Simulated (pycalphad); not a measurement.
Source of the numbers: pycalphad with the COST 507 light-alloy database (1999); pressure 1 atm. The database dates from 1999; later assessments differ in places, in temperatures and in the compounds included. Not assessed as a whole: an extrapolation from subsystems, which can miss ternary compounds. Phase fractions are per mole of atoms.

**Question.** Give the equilibrium state of Al-4.7Fe-4.18Mg (at.%) at 727 °C.

**Answer.** LIQUID, fraction 0.838, with 1.0 Fe, 5.0 Mg at.%; AL13FE4, fraction 0.162, with 23.8 Fe, no Mg at.%.

**Question.** Give the equilibrium state of Al-4.7Fe-4.18Mg (at.%) at 527 °C.

**Answer.** FCC_A1, fraction 0.801, with <0.01 Fe, 5.2 Mg at.%; AL13FE4, fraction 0.199, with 23.7 Fe, no Mg at.%.

Database names, with the compositions (at.%) that they take in these runs: AL13FE4: Al 76 Fe 24. FCC_A1 is fcc. An entry "none" or "no" means that the model of the phase leaves that element out.
